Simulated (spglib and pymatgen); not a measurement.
Space group Immm (No. 71); a = 9.3155 Å, b = 9.5709 Å, c = 10.0040 Å, α = β = γ = 90.00°

```tsv
atom	site	symmetry	x	y	z
Tb	8l	m..	0.0000	0.3034	0.2661
Tb	8m	.m.	0.1922	0.0000	0.3222
Tb	8n	..m	0.2137	0.1824	0.0000
Ga	2b	mmm	0.5000	0.0000	0.0000
Ga	2d	mmm	0.0000	0.5000	0.0000
Ni	4h	m2m	0.0000	0.1438	0.5000
Ni	4i	mm2	0.0000	0.0000	0.1209
```

Which reflections appear in the electron diffraction pattern down [112]?

one of each Friedel pair, out to 0.60 1/Å (kinematic intensities, thin crystal, no double diffraction; above 0.5 % of the strongest):

```csv
hkl,g (1/Å),d (Å),I (%)
1 -1 0,0.150,6.676,4.2
2 -2 0,0.300,3.338,6.5
2 2 -2,0.360,2.776,100
1 3 -2,0.387,2.584,67
3 1 -2,0.393,2.543,5.5
3 -3 0,0.449,2.225,1.7
0 4 -2,0.463,2.158,14
1 -5 2,0.570,1.756,4.7
4 -4 0,0.599,1.669,3.3
```

The structure is the DFT-relaxed one (GGA, GGA+U or r2SCAN) of Materials Project entry mp-1188114. Analysis: spglib and pymatgen, 0.01 Å.
